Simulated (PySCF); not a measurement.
Gas-phase reaction: 2 WF5OH + WO2(OH)2 → 3 WO2F2 + 4 H + 4 F

Method: PySCF energies plus ideal-gas RRHO corrections (1 bar). † marks an energy on the PBE0/def2-TZVP geometry and frequencies. MP2 freezes the core. Open shells (unrestricted): H (multiplicity 2), F (multiplicity 2); the rest are closed-shell singlets. Spin-orbit splitting is ignored; it lowers the true energy and changes the entropy of F. W: scalar-relativistic def2 core potential, no spin-orbit coupling. WF5OH, WO2F2: computed as isolated molecules; such fragments, hydroxides, amides, oligomers or adducts are transient or little studied in the gas. MP2 isn't extrapolated to the basis-set limit.

```tsv
level	ΔH°(298 K), kJ
BLYP/def2-TZVP†	?
HF/def2-TZVP†	?
MP2/def2-SVP†	2262
MP2/def2-TZVPP†	2381
PBE/def2-TZVP†	2537
```

Q: Complete the blanks.

A: 
- BLYP/def2-TZVP†, ΔH°(298 K), kJ: 2480
- HF/def2-TZVP†, ΔH°(298 K), kJ: 1809
